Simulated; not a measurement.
## AgS (built on the sites of a database entry of CuO): Grüneisen parameters

Wanted: mode Grüneisen parameters of AgS (built on the sites of a database entry of CuO).

Main program and level: unnamed code; DFT PBEsol, scalar-relativistic, plane waves, PAW.

The structure was built from a prototype and need not be the compound's stable phase.

## 1. Set-up

The structure is cubic, space group Fm-3m (No. 225). Conventional cell: a = 5.180 Å, b = 5.180 Å, c = 5.180 Å, α = 90.00°, β = 90.00°, γ = 90.00°. Ag has 6 S at 2.59 Å nearest. S has 6 Ag at 2.59 Å nearest. Farther neighbours and most contacts between anions are not listed.

## 2. Phonons on a q mesh

The cell comes from relaxations at this level that are not shown. Stability and thermal properties need the whole zone. Linear response on a 4×4×4 q mesh gives force constants as far as a supercell of that size would.

input.yaml

```yaml
crystal:
  lattice:
    - [0.0, 2.5901033185, 2.5901033185]
    - [2.5901033185, 0.0, 2.5901033185]
    - [2.5901033185, 2.5901033185, 0.0]
  atoms:
    - { symbol: Ag, position: [0.0, 0.0, 0.0] }
    - { symbol: S, position: [0.5, 0.5, 0.5] }
kpoints:
  mp_grid: { grid: [12, 12, 12] }
hamiltonian:
  xc: pbesol
scf:
  occupations: { method: methfessel_paxton, width: 0.15 }
output:
  eigenvalues: true
phonons:
  method: dfpt
  qmesh: [4, 4, 4]
  temperatures: { t_max: 1000, t_step: 50 }
  qpath:
    path:
      - [[0.0, 0.0, 0.0], [0.5, 0.0, 0.5], [0.625, 0.25, 0.625]]
      - [[0.375, 0.375, 0.75], [0.0, 0.0, 0.0], [0.5, 0.5, 0.5], [0.5, 0.25, 0.75], [0.5, 0.0, 0.5]]
    npoints: 10
```

Launch:

```sh
dft run input.yaml --threads 4 --pin off --max-ram 7168MiB --backend cpu --events-out ev --progress --plain --runs-dir out
```

Numbers of over 12 decimals in the logs are rounded to 6 here.

The program printed:

```text
Engine: dft, aarch64-unknown-linux-gnu
Pseudopotentials: kind: paw
Pseudopotential: Ag, paw, valence charge 19, recommended cutoff 420 eV (normal), Ag.paw
Pseudopotential: S, paw, valence charge 6, recommended cutoff 420 eV (normal), S.paw
Functional definition: PBEsol
  exchange = pbesol_x
  correlation = pbesol_c
Crystal: 2 atoms, lattice volume = 34.752 Å³
Basis set: ecut = 420 eV, 645 PW (Γ), exchange–correlation on 50×50×50 points (8 copies of the dense FFT grid, shifted against one another)
Bands: 17, of which v1, the nominal top of the filled ones, is band 13 counted from 1 (12 counted from 0)
Symmetry: 48 space group operations
k-points: 72 of 1728
Non-local potential: Ag, projectors of the file, l = 0: 3, l = 1: 2, l = 2: 2, l = 3: 1
Non-local potential: S, projectors of the file, l = 0: 2, l = 1: 2, l = 2: 2
PAW form: soft (Blöchl's): semilocal exchange-correlation on the pseudo side does not see the compensation charge
PAW frozen core: Ag, regenerated for the run's functional, and the local potential with it (the file was generated under x = pbe(κ = 0.804, μ = 0.219515), c = pbe(β = 0.066725))
PAW frozen core: S, regenerated for the run's functional, and the local potential with it (the file was generated under x = pbe(κ = 0.804, μ = 0.219515), c = pbe(β = 0.066725))
PAW one-centre angular grid: Ag, 590 points (default); XC on 64 Gauss nodes
PAW one-centre angular grid: S, 110 points (default); XC on 64 Gauss nodes
Initial density: superposition of atomic densities (neutral atoms: chi_scale 0, normalization atom), corrected by the library's trained network
Initial wavefunctions: pseudopotential atomic-orbital guess
Functional: x = pbesol(κ = 0.804, μ = 0.123457), c = pbesol(β = 0.046)
SCF iter   1: F=—  HF=-8407.117480 eV  |F-HF|=—  |Δ(HF+E_count)|=         —  Δρ=6.83e-3  dr2=1.65e-2  ethr=1.77e-3  ⟨swp⟩=5.0  Hψ=5914  notcnv=0
preconditioner: auto → Kerker (q_TF=auto, 2.583 Å⁻¹)  [metal: Δε(μ)=0.029 eV  Ē_g=11.426 eV  σ=0.150 eV  W_gap=0.16  n_scr=14 (ndim 8)  ℏωp=26.0 eV  f_vac=0.000  D(μ)=1.61/eV (n_scr^D=14)]
SCF iter   2: F=—  HF=-8407.113364 eV  |F-HF|=—  |Δ(HF+E_count)|=   4.12e-3  S|Δr|=    0.00e0  Δρ=3.30e-3  dr2=4.72e-3  ethr=6.59e-5  ⟨swp⟩=1.9  Hψ=2270  notcnv=0
SCF iter   3: F=—  HF=-8407.111933 eV  |F-HF|=—  |Δ(HF+E_count)|=   1.43e-3  S|Δr|=    0.00e0  Δρ=8.66e-4  dr2=2.58e-4  ethr=1.89e-5  ⟨swp⟩=2.1  Hψ=1742  notcnv=0
SCF iter   4: F=—  HF=-8407.111880 eV  |F-HF|=—  |Δ(HF+E_count)|=   5.39e-5  S|Δr|=    0.00e0  Δρ=3.00e-4  dr2=2.48e-5  ethr=1.03e-6  ⟨swp⟩=2.8  Hψ=2156  notcnv=0
SCF iter   5: F=—  HF=-8407.111888 eV  |F-HF|=—  |Δ(HF+E_count)|=   8.91e-6  S|Δr|=    0.00e0  Δρ=6.00e-5  dr2=1.35e-6  ethr=9.90e-8  ⟨swp⟩=1.9  Hψ=1736  notcnv=0
SCF iter   6: F=—  HF=-8407.111887 eV  |F-HF|=—  |Δ(HF+E_count)|=   1.51e-6  S|Δr|=    0.00e0  Δρ=1.38e-5  dr2=5.48e-8  ethr=5.42e-9  ⟨swp⟩=2.3  Hψ=1790  notcnv=0
SCF iter   7: F=—  HF=-8407.111887 eV  |F-HF|=—  |Δ(HF+E_count)|=   3.34e-8  S|Δr|=    0.00e0  Δρ=2.98e-6  dr2=2.20e-9  ethr=2.19e-10  ⟨swp⟩=2.0  Hψ=1763  notcnv=0
SCF iter   8: F=—  HF=-8407.111887 eV  |F-HF|=—  |Δ(HF+E_count)|=  4.20e-10  S|Δr|=    0.00e0  Δρ=3.09e-7  dr2=2.51e-11  ethr=8.81e-12  ⟨swp⟩=2.3  Hψ=1876  notcnv=0
SCF iter   9: F=-8407.111887 eV  HF=-8407.111887 eV  |F-HF|=0.00e0  |Δ(HF+E_count)|=  1.82e-12  S|Δr|=    0.00e0  Δρ=5.93e-8  dr2=9.57e-13  ethr=1.00e-12  ⟨swp⟩=5.4  Hψ=4706  notcnv=0
SCF 1 converged in 9 iterations: F = -8407.111887 eV  dr2 = 9.57e-13
  greatest PAW one-centre occupation: 1.001 electrons in one spin orbital (limit 2), on the Ag atom at site 0 (counted from 0), in its partial waves of l = 0
phonons: the bands overlap, so this run is a metal and interpolates without the dipole-dipole term. If the crystal is really an insulator or semiconductor, its LO-TO splitting is missing
NSCF: frozen V_eff on 72 k-points
NSCF: frozen V_eff on 163 k-points
DFPT response loops at q = (0, 0, 0) (fractional): preconditioner auto → Kerker (q_TF=auto, 2.583 Å⁻¹) (partly filled bands, converged f_vac=0.000); β = 1.00, the filter's whole step (`scf.mixing.beta` (0.50) is not read by the response loops under this deck's `scf.mixing.preconditioner`; to damp them name `kerker` or `kerker_dos`, under which they read `scf.mixing.beta`, and type it under 1.00, their step now; both keys bind the ground state too); Broyden in place of MSR1
NSCF: frozen V_eff on 1872 k-points
DFPT response loops at q = (0, 0, 0.25) (fractional): mixed as the last ones told, above
NSCF: frozen V_eff on 952 k-points
DFPT response loops at q = (0, 0, -0.5) (fractional): mixed as the last ones told, above
NSCF: frozen V_eff on 1020 k-points
DFPT response loops at q = (0, 0.25, 0.25) (fractional): mixed as the last ones told, above
NSCF: frozen V_eff on 3456 k-points
DFPT response loops at q = (0, 0.25, -0.5) (fractional): mixed as the last ones told, above
NSCF: frozen V_eff on 1872 k-points
DFPT response loops at q = (0, 0.25, -0.25) (fractional): mixed as the last ones told, above
NSCF: frozen V_eff on 560 k-points
DFPT response loops at q = (0, -0.5, -0.5) (fractional): mixed as the last ones told, above
NSCF: frozen V_eff on 1020 k-points
DFPT response loops at q = (0.25, -0.5, -0.25) (fractional): mixed as the last ones told, above
SCF converged after 9 iterations
Stability not checked: this state was not tested for a lower state beside it, because cold or Methfessel-Paxton smearing, or corrected tetrahedra, fill the levels in a way that the test cannot read (fill_not_monotonic; see scf.lower_state_search)
Free energy (F): -8407.111887 eV
Harris-Foulkes:  -8407.111887 eV  (|F-HF|=0.00e0)
Internal energy: -8407.109668 eV  (E = F + TS)
E sigma→0 (E₀):  -8407.111332 eV
Entropy (-TS):   -0.002219 eV (-1.110 meV/atom)
Fermi energy:    11.883673 eV
--- Per-component energies (eV) ---
  E_band       = -297.638031
  E_kinetic    = 632.509623
  E_local      = -2852.975102  (includes V_loc(G=0)·N_el)
  E_nonlocal   = 112.226128
  E_hartree    = 1273.677225
  E_xc         = -279.170482
  E_vxc        = -320.950921  (∫ρ·V_xc dr)
  E_paw        = -4418.604796  (= ΣΔE_a)
  E_vpaw       = -415.802551  (= ΣTr[D̂ρ^β])
  E_aug_tail   = 0.000278  (compensation charges beyond the density's cutoff)
  E_ewald      = -2875.157230
  E_core_change = 0.384688  (= ΣΔE_core)
  E_smearing   = -0.002219  (= −TS)
  E_closure    = 0.000000  (closes the sum)
  Σ components = -8407.111887   (vs F -8407.111887, Δ=0.00e0)
--- Band table (eV; the first three rows and the last of 72) ---
  k-point 0: bands = [... 9 lower, 7.6247, 10.7905, 10.7905, 10.7905, 14.5586, 22.0906, 22.0906, 22.0906]
  k-point 1: bands = [... 9 lower, 7.6566, 10.3817, 10.9718, 10.9718, 15.0497, 21.2814, 22.0288, 22.0288]
  k-point 2: bands = [... 9 lower, 7.7559, 9.6608, 11.4234, 11.4234, 15.9994, 20.2721, 21.5433, 21.5433]
  k-point 71: bands = [... 9 lower, 8.7831, 9.0613, 9.0613, 9.9916, 17.1061, 20.0391, 20.1758, 20.1758]
--- Phonons (Γ-DFPT): 2 representative perturbations + reference (Σ response iterations 6) ---
  ASR residual: 4.323e-5 → 0.000e0 eV/Å²; symmetrization residual: 2.146e-6 eV/Å²
  ASR residual per site (eV/Å²): 4.32e-5 7.06e-6
  Γ frequencies (cm⁻¹): 0.00 0.00 0.00 237.51 237.51 237.51
--- Phonons (arbitrary-q DFPT): 8 irreducible q on the 4×4×4 mesh ---
  q = [0.0000, 0.0000, 0.0000] (star 1, of the zone-centre solve; hermiticity 8.37e-7, symmetrization 1.36e-12): -0.00 -0.00 0.00 237.51 237.51 237.51
  q = [0.0000, 0.0000, 0.2500] (star 8, 2 solved perturbations on 936 of 1728 k-point pairs; hermiticity 9.25e-7, symmetrization 5.34e-13): 58.78 58.78 106.34 181.74 181.74 217.11
  q = [0.0000, 0.0000, -0.5000] (star 4, 2 solved perturbations on 476 of 1728 k-point pairs; hermiticity 8.99e-14, symmetrization 2.15e-12): -103.12 -103.12 114.85 114.85 146.34 228.94
  q = [0.0000, 0.2500, 0.2500] (star 6, 4 solved perturbations in 1608 linear systems a pass and spin channel, the states on 510 of 1728 k-point pairs; hermiticity 1.28e-6, symmetrization 2.97e-13): 40.71 40.71 74.60 129.82 235.63 235.63
  q = [0.0000, 0.2500, -0.5000] (star 24, 4 solved perturbations in 5328 linear systems a pass and spin channel, the states on 1728 of 1728 k-point pairs; hermiticity 1.17e-6, symmetrization 6.28e-13): 76.14 100.63 108.12 198.67 201.46 245.99
  q = [0.0000, 0.2500, -0.2500] (star 12, 4 solved perturbations in 2892 linear systems a pass and spin channel, the states on 936 of 1728 k-point pairs; hermiticity 1.29e-6, symmetrization 1.05e-13): -126.04 66.25 117.79 135.41 173.40 234.19
  q = [0.0000, -0.5000, -0.5000] (star 3, 4 solved perturbations in 886 linear systems a pass and spin channel, the states on 280 of 1728 k-point pairs; hermiticity 1.41e-6, symmetrization 3.75e-13): 54.60 54.60 91.78 251.96 251.96 264.83
  q = [0.2500, -0.5000, -0.2500] (star 6, 4 solved perturbations in 1544 linear systems a pass and spin channel, the states on 510 of 1728 k-point pairs; hermiticity 3.73e-7, symmetrization 5.71e-13): 61.99 76.45 76.45 122.74 246.98 246.98
  sum rule: each row above includes the acoustic sum rule's correction from the zone centre's row sums; it moved no ω² by more than (0.33 cm⁻¹)²
  mesh force constants: q→R imaginary residual 6.50e-18; ASR residual 4.323e-5 → 0.000e0 eV/Å²; symmetrization residual 3.997e-15 eV/Å²
  interpolated dispersion: 62 rows × 6 modes
  density of states and harmonic sums: on the 24×24×24 q-mesh, interpolated from the force constants of a 4×4×4 supercell (no non-analytic term)
  largest difference from the sums on the solved wave vectors: F 2.58e-2 eV, S 2.92e-5 and C_V 9.07e-6 eV/K
  zero-point energy: 0.050657 eV/cell   skipped modes (ω ≤ 0): 136, of them read as no rigid motion or as one in doubt: 133 (3.192e-1 modes/cell left out, lowest -126.04 cm⁻¹)   left out of the sums: 5.32e-2 of the cell's modes: C_V's classical limit lies that fraction below 3 k_B per atom; for a crystal, a wire or a layer, F and S can be off by more, and a phonons.interpolated_qmesh denser along its periods is the remedy for the sampling
```

Elapsed: 3.8 min, on 4 threads of Arm Neoverse V1, shared host; peak memory 2.3 GiB.

Reading the cycles: dr2 is the Hartree energy of the density residual (eV), the measure of convergence; HF is the Harris–Foulkes estimate of the energy, which meets the free energy F at convergence.

Numbers from this step:

```
volume per atom                                         : 17.38 Å³
gap on the k-mesh                                       : 0 eV
sum-rule residual before enforcement                    : 4.32e-5 eV/Å²
lowest frequency on the path                            : -122.5 cm⁻¹
point group                                             : m-3m
highest frequency on the path or at a solved wavevector : 269.2 cm⁻¹
highest optical mode at the zone centre (no LO-TO term) : 237.5 cm⁻¹
lowest optical zone-centre mode                         : 237.5 cm⁻¹
lowest mode on the q mesh (acoustic modes at Γ apart)   : -126.0 cm⁻¹
```

Frequencies (cm⁻¹) solved at each irreducible wavevector; negative means imaginary. Frequencies by wavevector, by row:

```tsv
q in reciprocal lattice units	star	mode 1	mode 2	mode 3	mode 4	mode 5	mode 6
0 0 0	1	0	0	0	237.5	237.5	237.5
0 0 0.25	8	58.8	58.8	106.3	181.7	181.7	217.1
0 0 -0.5	4	-103.1	-103.1	114.8	114.8	146.3	228.9
0 0.25 0.25	6	40.7	40.7	74.6	129.8	235.6	235.6
0 0.25 -0.5	24	76.1	100.6	108.1	198.7	201.5	246
0 0.25 -0.25	12	-126	66.2	117.8	135.4	173.4	234.2
0 -0.5 -0.5	3	54.6	54.6	91.8	252	252	264.8
0.25 -0.5 -0.25	6	62	76.5	76.5	122.7	247	247
```

Symmetry leaves 8 wavevectors to solve. The lowest mode among them, the acoustic zeros apart, lies at q = (0, 0.25, -0.25) and is imaginary, 126.0i cm⁻¹, so the energy falls along it.

## 3. Relaxing at another volume, volume ratio 0.97

The volume is scaled by 0.97 and held; symmetry leaves nothing to relax, so this is a single point. The modes can then be followed against volume.

input.yaml, the sections that differ from step 2:

```yaml
crystal:
  lattice:
    - [0.0, 2.5639388698, 2.5639388698]
    - [2.5639388698, 0.0, 2.5639388698]
    - [2.5639388698, 2.5639388698, 0.0]
  atoms:
    - { symbol: Ag, position: [0.0, 0.0, 0.0] }
    - { symbol: S, position: [0.5, 0.5, 0.5] }
output:
  forces: true
  stress: true
  eigenvalues: true
# kpoints, hamiltonian, scf: as in step 2
# phonons: removed
```

The program printed:

```text
[...]
Crystal: 2 atoms, lattice volume = 33.710 Å³
Basis set: ecut = 420 eV, 645 PW (Γ), exchange–correlation on 50×50×50 points (8 copies of the dense FFT grid, shifted against one another)
Bands: 17, of which v1, the nominal top of the filled ones, is band 13 counted from 1 (12 counted from 0)
Symmetry: 48 space group operations
[...]
k-points: 72 of 1728
[...]
--- Band table (eV; the first three rows and the last of 72) ---
  k-point 0: bands = [... 9 lower, 8.0695, 11.3334, 11.3334, 11.3334, 15.3379, 22.7260, 22.7260, 22.7260]
  k-point 1: bands = [... 9 lower, 8.1040, 10.9252, 11.5245, 11.5245, 15.8299, 21.8897, 22.6631, 22.6631]
  k-point 2: bands = [... 9 lower, 8.2102, 10.1982, 11.9998, 11.9998, 16.7787, 20.8819, 22.1814, 22.1814]
  k-point 71: bands = [... 9 lower, 9.3344, 9.5624, 9.5624, 10.5112, 17.8381, 20.7204, 20.8037, 20.8037]
[key lines of the parts left out:]
SCF converged after 6 iterations
Free energy (F): -8407.101233 eV
Fermi energy:    12.494007 eV
P = ⅓ Tr σ = 3.3730 GPa (33.730 kbar)
```

Elapsed: 0.7 s, on 4 threads; peak memory 0.32 GiB.

This run has no spin polarisation although its electron count is odd.

Numbers from this step:

- pressure: 3.373 GPa
- volume per atom: 16.85 Å³

## 4. Phonons at the other volume, volume ratio 0.97

The phonons are repeated at this volume on the same k and q meshes.

input.yaml, the sections that differ from step 3:

```yaml
output:
  eigenvalues: true
phonons:
  method: dfpt
  qmesh: [4, 4, 4]
  temperatures: { t_max: 1000, t_step: 50 }
  qpath:
    path:
      - [[0.0, 0.0, 0.0], [0.5, 0.0, 0.5], [0.625, 0.25, 0.625]]
      - [[0.375, 0.375, 0.75], [0.0, 0.0, 0.0], [0.5, 0.5, 0.5], [0.5, 0.25, 0.75], [0.5, 0.0, 0.5]]
    npoints: 10
# crystal, kpoints, hamiltonian, scf: as in step 3
```

The program printed:

```text
[...]
Crystal: 2 atoms, lattice volume = 33.710 Å³
Basis set: ecut = 420 eV, 645 PW (Γ), exchange–correlation on 50×50×50 points (8 copies of the dense FFT grid, shifted against one another)
Bands: 17, of which v1, the nominal top of the filled ones, is band 13 counted from 1 (12 counted from 0)
Symmetry: 48 space group operations
k-points: 72 of 1728
[...]
SCF iter   1: F=—  HF=-8407.106570 eV  |F-HF|=—  |Δ(HF+E_count)|=         —  Δρ=7.02e-3  dr2=1.58e-2  ethr=1.77e-3  ⟨swp⟩=5.0  Hψ=5919  notcnv=0
[...]
SCF iter   9: F=-8407.101233 eV  HF=-8407.101233 eV  |F-HF|=1.82e-12  |Δ(HF+E_count)|=  1.82e-12  S|Δr|=    0.00e0  Δρ=5.40e-8  dr2=7.67e-13  ethr=1.00e-12  ⟨swp⟩=5.4  Hψ=4711  notcnv=0
SCF 1 converged in 9 iterations: F = -8407.101233 eV  dr2 = 7.67e-13
[...]
NSCF: frozen V_eff on 72 k-points
[...]
SCF converged after 9 iterations
[...]
Free energy (F): -8407.101233 eV
[...]
Internal energy: -8407.099431 eV  (E = F + TS)
E sigma→0 (E₀):  -8407.100782 eV
Entropy (-TS):   -0.001802 eV (-0.901 meV/atom)
Fermi energy:    12.494032 eV
[...]
--- Band table (eV; the first three rows and the last of 72) ---
  k-point 0: bands = [... 9 lower, 8.0694, 11.3335, 11.3335, 11.3335, 15.3379, 22.7261, 22.7261, 22.7261]
  k-point 1: bands = [... 9 lower, 8.1040, 10.9253, 11.5245, 11.5245, 15.8299, 21.8897, 22.6631, 22.6631]
  k-point 2: bands = [... 9 lower, 8.2101, 10.1982, 11.9998, 11.9998, 16.7787, 20.8818, 22.1814, 22.1814]
  k-point 71: bands = [... 9 lower, 9.3344, 9.5624, 9.5624, 10.5112, 17.8381, 20.7204, 20.8036, 20.8036]
[...]
ASR residual: 3.683e-5 → 0.000e0 eV/Å²; symmetrization residual: 2.260e-6 eV/Å²
  ASR residual per site (eV/Å²): 3.68e-5 4.81e-6
  Γ frequencies (cm⁻¹): 0.00 0.00 0.00 254.57 254.57 254.57
--- Phonons (arbitrary-q DFPT): 8 irreducible q on the 4×4×4 mesh ---
[...]
interpolated dispersion: 62 rows × 6 modes
[...]
```

Run time: 3.7 min. Hardware: 4 threads; peak memory 2.3 GiB.

This step gave:

```
sum-rule residual before enforcement                    : 3.68e-5 eV/Å²
lowest frequency on the path                            : -106.1 cm⁻¹
highest frequency on the path or at a solved wavevector : 288.3 cm⁻¹
highest optical mode at the zone centre (no LO-TO term) : 254.6 cm⁻¹
lowest optical zone-centre mode                         : 254.6 cm⁻¹
lowest mode on the q mesh (acoustic modes at Γ apart)   : -109.6 cm⁻¹
```

Frequencies (cm⁻¹) solved at each irreducible wavevector; negative means imaginary. Frequencies by wavevector, by row:

```tsv
q in reciprocal lattice units	star	mode 1	mode 2	mode 3	mode 4	mode 5	mode 6
0 0 0	1	0	0	0	254.6	254.6	254.6
0 0 0.25	8	65.6	65.6	112.1	199	199	234.5
0 0 -0.5	4	-82.4	-82.4	122.1	122.1	154.2	246.4
0 0.25 0.25	6	38.9	38.9	101.9	141.5	253.4	253.4
0 0.25 -0.5	24	79.3	104.7	111.2	217.8	219.7	264.2
0 0.25 -0.25	12	-109.6	65.4	126	143.2	193.3	252.3
0 -0.5 -0.5	3	53.6	53.6	92.5	270.4	270.4	285
0.25 -0.5 -0.25	6	76.1	76.1	103	130.6	265.9	265.9
```

The highest optical mode at the zone centre (no LO-TO term) is 254.6 cm⁻¹, +17.1 cm⁻¹ against the base run.

(Part 1 of 2 ends here.)

[Logs are printed without paths, hosts, clocks, repeated set-up lines and the standing remarks that a program may print on its own settings, such as how far it seeks lower states.]

[Hosts, paths, dates, database ids (printed as entryN), source tags and the programs' standing remarks are cut or masked in the printed files.]
